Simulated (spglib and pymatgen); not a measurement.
## SrSmB$_{12}$: one structure

Space group P4/mmm (No. 123); a = b = 4.144 Å, c = 8.299 Å, α = β = γ = 90.00°

```
atom  site  symmetry       x       y       z
----  ----  --------  ------  ------  ------
Sr      1b     4/mmm  0.0000  0.0000  0.5000
Sm      1a     4/mmm  0.0000  0.0000  0.0000
B       8t       .m.  0.2009  0.5000  0.2478
B       2h       4mm  0.5000  0.5000  0.3981
B       2h       4mm  0.5000  0.5000  0.0992
```

Task: Compute the powder pattern for Co Kα radiation (λ = 1.79026 Å).

Result: Simulated powder pattern, Co Kα, λ = 1.79026 Å (kinematic, ideal powder, no thermal factors, no anomalous dispersion; the 30 strongest lines at most, above 1 %, up to 2θ = 90°):

```tsv
2θ (°)	d (Å)	I/Imax (%)	hkl
12.38	8.299	17	(001)
24.92	4.150	28	(002)
24.95	4.144	56	(100)
27.94	3.708	10	(101)
35.55	2.932	100	(102)
35.57	2.930	50	(110)
37.76	2.766	1.2	(003)
37.80	2.763	5.0	(111)
43.92	2.394	63	(112)
45.79	2.301	3.0	(103)
51.12	2.075	11	(004)
51.19	2.072	21	(200)
52.84	2.012	2.1	(113)
52.88	2.010	2.0	(201)
57.70	1.855	24	(104)
57.74	1.854	23	(202)
57.76	1.853	23	(210)
59.32	1.809	2.9	(211)
63.83	1.693	12	(114)
63.87	1.692	24	(212)
65.33	1.658	1.1	(203)
71.09	1.540	1.6	(213)
75.26	1.466	9.2	(204)
75.31	1.465	4.6	(220)
80.72	1.382	26	(214)
80.77	1.382	13	(222)
80.78	1.381	2.1	(300)
86.04	1.312	11	(106)
86.15	1.311	11	(302)
86.16	1.311	11	(310)
```

Structure: Materials Project mp-1217758, relaxed with DFT. By spglib and pymatgen, symprec 0.01 Å.
